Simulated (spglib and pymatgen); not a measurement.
K7Nb(SO4)6: a form to analyse

Space group R-3, hexagonal axes (No. 148); a = b = 15.4534 Å, c = 9.4760 Å, α = β = 90.00°, γ = 120.00°

```json
[
 {"atom": "K", "site": "3b", "symmetry": "-3.", "x": "0.0000", "y": "0.0000", "z": "0.5000"},
 {"atom": "K", "site": "18f", "symmetry": "1", "x": "0.2724", "y": "0.3851", "z": "0.0499"},
 {"atom": "Nb", "site": "3a", "symmetry": "-3.", "x": "0.0000", "y": "0.0000", "z": "0.0000"},
 {"atom": "S", "site": "18f", "symmetry": "1", "x": "0.0321", "y": "0.1914", "z": "0.2232"},
 {"atom": "O", "site": "18f", "symmetry": "1", "x": "0.2598", "y": "0.0017", "z": "0.1680"},
 {"atom": "O", "site": "18f", "symmetry": "1", "x": "0.1409", "y": "0.2351", "z": "0.2201"},
 {"atom": "O", "site": "18f", "symmetry": "1", "x": "0.1121", "y": "0.0134", "z": "0.1210"},
 {"atom": "O", "site": "18f", "symmetry": "1", "x": "0.1613", "y": "0.0107", "z": "0.3633"}
]
```

Which lines does a powder of this crystal give with Ag Kα radiation (λ = 0.560885 Å)?

Simulated powder pattern, Ag Kα, λ = 0.560885 Å (kinematic, ideal powder, no thermal factors, no anomalous dispersion; the 30 strongest lines at most, above 1 %, up to 2θ = 30°):

```tsv
2θ (°)	d (Å)	I/Imax (%)	hkl
4.16	7.728	22	(1 1 -2 0)+(1 0 -1 1)
5.88	5.466	13	(0 2 -2 1)
7.21	4.462	9.4	(3 -1 -2 1)+(3 0 -3 0)
9.31	3.457	100	(3 -2 -1 2)+(4 -3 -1 1)
11.01	2.924	4.8	(1 1 -2 3)+(2 -1 -1 3)
11.02	2.921	30	(1 4 -5 0)+(3 1 -4 2)
12.49	2.578	9.0	(3 0 -3 3)+(0 3 -3 3)
12.50	2.576	4.3	(2 3 -5 2)+(5 -3 -2 2)
13.83	2.330	6.9	(6 -1 -5 1)+(5 1 -6 1)
14.44	2.231	8.5	(6 -2 -4 2)+(4 2 -6 2)
15.02	2.145	4.6	(2 1 -3 4)+(3 -1 -2 4)
15.04	2.144	11	(5 2 -7 0)+(6 -5 -1 2)
16.16	1.995	6.2	(7 -4 -3 2)+(3 4 -7 2)
17.19	1.876	2.5	(0 1 -1 5)
17.20	1.876	5.7	(3 2 -5 4)+(5 -2 -3 4)
17.21	1.874	3.8	(8 -5 -3 1)+(3 5 -8 1)
18.20	1.773	16	(1 7 -8 0)+(7 -5 -2 3)
18.67	1.729	4.9	(2 4 -6 4)+(6 -4 -2 4)
19.60	1.647	4.1	(0 8 -8 1)
20.04	1.612	3.6	(7 -3 -4 4)+(4 3 -7 4)
20.05	1.611	3.9	(4 5 -9 2)+(9 -7 -2 1)
20.90	1.546	4.6	(1 6 -7 4)+(7 2 -9 2)
21.74	1.487	5.7	(7 3 -10 1)+(3 6 -9 3)
23.32	1.388	3.7	(7 4 -11 0)+(5 4 -9 4)
24.06	1.345	3.4	(9 1 -10 2)+(5 3 -8 5)
25.15	1.288	2.6	(10 -6 -4 4)+(4 6 -10 4)
25.16	1.288	3.0	(6 6 -12 0)+(0 10 -10 2)
25.50	1.271	5.5	(4 7 -11 3)+(10 1 -11 0)
27.53	1.179	4.1	(11 -8 -3 4)+(11 -10 -1 3)
28.18	1.152	4.4	(6 7 -13 2)+(13 -9 -4 1)
```

The structure is the DFT-relaxed one (GGA, GGA+U or r2SCAN) of Materials Project entry mp-17499. Analysis: spglib and pymatgen, 0.01 Å.
